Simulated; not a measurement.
Molecule: CF, charge 1, multiplicity 1. SMILES: [C][F+]
Geometry: optimised at B3LYP-D3(BJ)/def2-TZVP.

PBE beside other levels, property by property. Correlated levels leave the core frozen unless marked. Open shells are spin-unrestricted. Spin-orbit coupling is left out. No relativistic terms. CBS marks a two-point X^-3 extrapolation of the correlation energy; Hartree-Fock from the larger set. Vertical energies are electronic, to the SCF solution reached for that spin. Anions need diffuse functions, of which def2-TZVPD holds fewer than the aug- sets. The coupled-cluster column is a level with limits of its own: CCSD(T)/CBS(aug-cc-pVTZ,aug-cc-pVQZ).

```json
[
 {"property": "vertical ionisation energy to the doublet (eV)", "r2SCAN/def2-TZVPD": "25.55", "PBE0/def2-TZVPD": "25.76", "CCSD(T)/aug-cc-pVTZ": "25.89", "coupled cluster": "25.99"},
 {"property": "vertical electron affinity to the doublet (eV)", "r2SCAN/def2-TZVPD": "8.96", "PBE0/def2-TZVPD": "8.96", "CCSD(T)/aug-cc-pVTZ": "8.57", "coupled cluster": "8.65"}
]
```

Task: What does PBE/def2-TZVPD give for each property, and on which side of coupled cluster does it fall?

Result: 
- vertical ionisation energy to the doublet: PBE lies 0.39 eV below coupled cluster; PBE gives 25.60 eV.
- vertical electron affinity to the doublet: PBE lies 0.16 eV above coupled cluster; PBE gives 8.81 eV.
